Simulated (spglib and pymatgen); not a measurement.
Space group P6₃/m (No. 176); a = b = 8.0860 Å, c = 7.5278 Å, α = β = 90.00°, γ = 120.00°

```csv
atom,site,symmetry,x,y,z
Cr,4f,3..,0.3333,0.6667,0.0617
B,2a,-6..,0.0000,0.0000,0.2500
P,6h,m..,0.3643,0.3147,0.2500
O,6h,m..,0.1367,0.1889,0.2500
O,12i,1,0.4361,0.2725,0.0750
O,6h,m..,0.1261,0.6036,0.2500
```

Q: List the strongest reflections for Cu Kα radiation (λ = 1.54184 Å).

A: Simulated powder pattern, Cu Kα, λ = 1.54184 Å (kinematic, ideal powder, no thermal factors, no anomalous dispersion; the 30 strongest lines at most, above 1 %, up to 2θ = 90°):

```
2θ (°)  d (Å)  I/Imax (%)                    hkl
------  -----  ----------  ---------------------
12.64   7.003          48             (1 0 -1 0)
17.30   5.127          12             (1 0 -1 1)
21.98   4.043          28             (1 1 -2 0)
23.64   3.764         7.4                 (0002)
25.00   3.562         100             (1 1 -2 1)
25.44   3.501         9.3             (2 0 -2 0)
26.89   3.315          31             (1 0 -1 2)
28.11   3.175          28             (2 0 -2 1)
32.50   2.755          34             (1 1 -2 2)
33.87   2.647          15  (2 1 -3 0)+(1 2 -3 0)
35.00   2.564          19             (2 0 -2 2)
35.97   2.497         9.8  (2 1 -3 1)+(1 2 -3 1)
38.57   2.334          15             (3 0 -3 0)
40.46   2.230          16             (3 0 -3 1)
42.40   2.132         6.5             (1 1 -2 3)
44.42   2.040          18             (2 0 -2 3)
46.77   1.942         6.4  (3 1 -4 0)+(1 3 -4 0)
50.09   1.821          22  (2 1 -3 3)+(1 2 -3 3)
51.30   1.781          15             (2 2 -4 2)
53.06   1.726         8.8  (1 3 -4 2)+(3 1 -4 2)
58.77   1.571         8.6  (2 3 -5 1)+(3 2 -5 1)
60.26   1.536          26  (1 3 -4 3)+(3 1 -4 3)
60.60   1.528          13  (4 1 -5 0)+(1 4 -5 0)
65.98   1.416         8.2  (1 4 -5 2)+(4 1 -5 2)
67.75   1.383         6.1             (2 0 -2 5)
69.79   1.348         6.5             (3 3 -6 0)
72.19   1.309         5.6  (2 1 -3 5)+(1 2 -3 5)
76.27   1.248         6.1  (4 2 -6 2)+(2 4 -6 2)
80.52   1.193         6.1  (1 5 -6 2)+(5 1 -6 2)
89.14   1.099         6.0  (2 3 -5 5)+(3 2 -5 5)
```

Coordinates from mp-559723 of the Materials Project (computed, not measured). Analysis: spglib and pymatgen, 0.01 Å.
